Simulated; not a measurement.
Reaction: C2H4OS (2-sulfanylacetaldehyde, SMILES O=CCS) → CHO (SMILES [CH]=O, doublet) + CH3S (SMILES S[CH2], doublet) (the C-C bond breaks)
Each species at its own B3LYP-D3(BJ)/def2-TZVP minimum, one conformer.

Property: bond dissociation energy (electronic), in kcal/mol. Radicals and triplets start from unrestricted determinants; spin-orbit coupling is neglected. CBS(X,Y): correlation extrapolated as X^-3, Hartree-Fock from the larger set. A bracket is a step between two methods taken in the basis named. Functionals run without relativity, which enters their misses. Double hybrids freeze cores in their MP2 part. '+ core + X2C': CCSD(T) terms for core correlation (cc-pwCVTZ, 1s frozen past Ne) and scalar relativity (cc-pVTZ-DK).

CCSD(T)/CBS(cc-pV(T+d)Z,cc-pV(Q+d)Z) + [CCSDT(Q) - CCSD(T)]/cc-pV(D+d)Z + core + X2C gives 81.5 kcal/mol.

### Question
What does PBE/def2-TZVPD give here, and how do the other levels compare?

### Answer
PBE gives 77.3 kcal/mol, 4.2 kcal/mol below it. Differences of the others: r2SCAN/def2-TZVPD -6.9; B3LYP/def2-TZVPD -7.7; PBE0/def2-TZVPD -3.2; wB97M-V/def2-TZVPD -0.5; B2PLYP/def2-TZVPD -4.8; CCSD(T)/CBS(cc-pV(T+d)Z,cc-pV(Q+d)Z) + core + X2C 0.4 kcal/mol. Nearer than PBE: PBE0/def2-TZVPD, wB97M-V/def2-TZVPD, CCSD(T)/CBS(cc-pV(T+d)Z,cc-pV(Q+d)Z) + core + X2C.
